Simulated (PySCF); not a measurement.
Gas-phase reaction: 2 InF3 + Cl2 ⇌ 2 InCl + 6 F

Method: PySCF energies plus ideal-gas RRHO corrections (1 bar). † marks an energy on the PBE0/def2-TZVP geometry and frequencies; other levels use their own. MP2 and CCSD(T) freeze the core. Open shells (unrestricted): F (multiplicity 2); the rest are closed-shell singlets. Spin-orbit splitting is ignored; it lowers the true energy and changes the entropy of F. In: scalar-relativistic def2 core potential, no spin-orbit coupling. MP2 isn't extrapolated to the basis-set limit. CCSD(T) isn't extrapolated to the basis-set limit.

```tsv
level	ΔH°(298 K), kJ
BLYP/def2-TZVP†	?
CCSD(T)/def2-TZVPP†	1707
MP2/def2-SVP†	1783
PBE/def2-SVP	?
PBE/def2-TZVP†	1868
```

Fill in the missing entries.


- BLYP/def2-TZVP†, ΔH°(298 K), kJ: 1781
- PBE/def2-SVP, ΔH°(298 K), kJ: 1822
